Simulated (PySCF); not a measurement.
Gas-phase reaction: BF₂OH + F₂ = BF₃ + FO + H

Energies from PySCF, thermal terms from the rigid-rotor harmonic-oscillator model, ideal gas at 1 bar. † marks an energy on the PBE0/def2-TZVP geometry and frequencies; other levels use their own. MP2 and CCSD(T) freeze the core. 6-31G* has spherical d functions here. Open shells (unrestricted): FO (multiplicity 2), H (multiplicity 2); the rest are closed-shell singlets. Spin-orbit splitting is ignored; it lowers the true energy and changes the entropy of FO. B3LYP is the form with VWN-RPA correlation. BF₂OH: computed as isolated molecules; such fragments, hydroxides, amides, oligomers or adducts are transient or little studied in the gas. MP2 isn't extrapolated to the basis-set limit. CCSD(T) isn't extrapolated to the basis-set limit.

```json
[
 {"level": "B3LYP/def2-TZVP†", "ΔH°(298 K), kJ": "264"},
 {"level": "BLYP/def2-TZVP†", "ΔH°(298 K), kJ": "262"},
 {"level": "CCSD(T)/def2-SVP†", "ΔH°(298 K), kJ": "[?]"},
 {"level": "CCSD(T)/def2-TZVPP†", "ΔH°(298 K), kJ": "[?]"},
 {"level": "HF/6-31G*", "ΔH°(298 K), kJ": "109"},
 {"level": "M06-2X/def2-TZVP†", "ΔH°(298 K), kJ": "271"},
 {"level": "MP2/def2-SVP†", "ΔH°(298 K), kJ": "[?]"},
 {"level": "PBE/def2-SVP", "ΔH°(298 K), kJ": "[?]"},
 {"level": "PBE0/def2-QZVP†", "ΔH°(298 K), kJ": "261"},
 {"level": "r2SCAN/def2-TZVP†", "ΔH°(298 K), kJ": "259"}
]
```

Q: Some entries are withheld; supply them.

A: 
- CCSD(T)/def2-SVP†, ΔH°(298 K), kJ: 262
- CCSD(T)/def2-TZVPP†, ΔH°(298 K), kJ: 279
- MP2/def2-SVP†, ΔH°(298 K), kJ: 270
- PBE/def2-SVP, ΔH°(298 K), kJ: 261
